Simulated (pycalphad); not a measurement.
Effect of Mn content in Fe-Mn

Computed with pycalphad from the COST 507 light-alloy database (1999), at 1 atm. The database dates from 1999; later assessments differ in places, in temperatures and in the compounds included. Phase fractions are per mole of atoms. Diffusion is slow at the low end, where real alloys seldom reach equilibrium.

| alloy | liquidus (K) | first solid | solidus (K) | phases at 500 K |
|---|---|---|---|---|
| Fe-1.378Mn (wt.%) | 1804 | BCC_A2 | 1802 | BCC_A2 1.00 |
| Fe-4.144Mn (wt.%) | 1790 | BCC_A2 | 1783 | BCC_A2 0.98, CBCC_A12 0.02 |
| Fe-5.534Mn (wt.%) | 1783 | BCC_A2 | 1774 | BCC_A2 0.96, CBCC_A12 0.04 |
| Fe-8.304Mn (wt.%) | 1769 | BCC_A2 | 1757 | BCC_A2 0.92, CBCC_A12 0.08 |
| Fe-11.08Mn (wt.%) | 1755 | BCC_A2 | 1741 | BCC_A2 0.87, CBCC_A12 0.13 |
| Fe-16.63Mn (wt.%) | 1730 | FCC_A1 | 1713 | BCC_A2 0.78, CBCC_A12 0.22 |

FCC_A1 is fcc; BCC_A2 is bcc; CBCC_A12 is α-Mn.
